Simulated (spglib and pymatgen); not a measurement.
Simulated powder pattern, Co Kα, λ = 1.79026 Å (kinematic, ideal powder, no thermal factors, no anomalous dispersion; the 14 strongest lines at most, above 1 %, up to 2θ = 90°):

```csv
2θ (°),I/Imax (%)
26.99,40
30.31,26
37.75,60
41.02,100
41.76,28
47.67,55
49.79,62
53.24,26
55.63,11
60.69,9.8
69.86,12
74.23,31
76.24,16
77.88,36
```

Q: To which candidate does the pattern belong?
(A) Y3(ZnAu2)2, Amm2 (No. 38), a = 3.8657 Å, b = 12.7894 Å, c = 7.5738 Å, α = β = γ = 90.00°
(B) YCdAu, P-62m (No. 189), a = b = 7.6729 Å, c = 3.9952 Å, α = β = 90.00°, γ = 120.00°
(C) Y2CdCu2, P4/mbm (No. 127), a = b = 7.4717 Å, c = 3.7694 Å, α = β = γ = 90.00°
(D) YGaAu, C2/m (No. 12), a = 10.4516 Å, b = 4.4571 Å, c = 7.1207 Å, α = γ = 90.00°, β = 131.77°

A: B, YCdAu, P-62m (No. 189), a = b = 7.6729 Å, c = 3.9952 Å, α = β = 90.00°, γ = 120.00°

Other candidates: Y2CdCu2, DFT-relaxed, Materials Project mp-1205864; YGaAu, DFT-relaxed, Materials Project mp-1215979; Y3(ZnAu2)2, DFT-relaxed, Materials Project mp-1216085.

Structure: Materials Project mp-1206674, relaxed with DFT. (spglib and pymatgen; tolerance 0.01 Å.)
